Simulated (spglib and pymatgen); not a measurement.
Film: HoFeSi, P4/nmm, origin choice 1 (No. 129), a = b = 4.0243 Å, c = 6.3630 Å, α = β = γ = 90.00°.

Substrate: GaN, P6₃mc (No. 186), a = b = 3.1889 Å, c = 5.1924 Å, α = β = 90.00°, γ = 120.00°; face (110).

Task: How well do low-index faces of HoFeSi match GaN (110)? Give a small common cell within about 3 % in length and 1 % in angle.

Result: This is not unique; one that fits is lattice matching after Zur and McGill, cells up to 250 Å², about 3 % in length and 1 % in angle, strain as put on the film; geometry alone, chemistry at the interface ignored.

| film face | film meshes | substrate meshes | area (Å²) | side 1 (Å) | side 2 (Å) | angle (°) | strain 1 (%) | strain 2 (%) |
|---|---|---|---|---|---|---|---|---|
| (001) | none | – | – | – | – | – | – | – |
| (100) | 8 | 7 | 200.8 | 7.58 | 26.57 | 85.4 | +0.7 | -2.7 |
| (110) | 4 | 5 | 143.4 | 5.52 | 25.96 | 90.0 | -2.9 | +2.0 |
| (101) | 6 | 6 | 172.1 | 11.76 | 15.16 | 74.8 | -2.6 | -2.7 |

GaN: Coordinates from mp-804 of the Materials Project (computed, not measured).

Coordinates from mp-1018725 of the Materials Project (computed, not measured). Analysis: spglib and pymatgen, 0.01 Å.
